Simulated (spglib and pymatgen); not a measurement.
# SrHfO3 in Pnma

Space group Pnma (No. 62); a = 5.777 Å, b = 8.141 Å, c = 5.761 Å, α = β = γ = 90.00°

```
atom  site  symmetry       x       y       z
----  ----  --------  ------  ------  ------
Sr      4c       .m.  0.0244  0.2500  0.9948
Hf      4b        -1  0.0000  0.0000  0.5000
O       8d         1  0.2193  0.5348  0.2193
O       4c       .m.  0.4866  0.2500  0.0663
```

Describe the stacking of atomic layers parallel to (110) and the surface mesh of an ideal cut.

Surface mesh 5.761 Å × 9.982 Å, angle 90.0°, area 57.50 Å². The stacking repeats (up to a lateral shift) every 4.711 Å. Layers (atoms within 0.1 Å grouped), per mesh:

| layer | height (Å) | atoms | formal charge | gap to next (Å) |
|---|---|---|---|---|
| 1 | 0.00 | O | -2 | 0.31 |
| 2 | 0.31 | Sr2 O4 | -4 | 0.31 |
| 3 | 0.62 | O | -2 | 0.87 |
| 4 | 1.49 | Hf2 | +8 | 0.87 |
| 5 | 2.36 | O | -2 | 0.31 |
| 6 | 2.66 | Sr2 O4 | -4 | 0.31 |
| 7 | 2.97 | O | -2 | 0.87 |
| 8 | 3.84 | Hf2 | +8 | 0.87 |

With formal charges Sr +2, Hf +4, O -2: every repeat unit of whole layers carries a dipole, Tasker type III (polar); the ideal cut needs charge compensation.

Structure: Materials Project mp-3378, relaxed with DFT. Analysis: spglib and pymatgen, 0.01 Å.
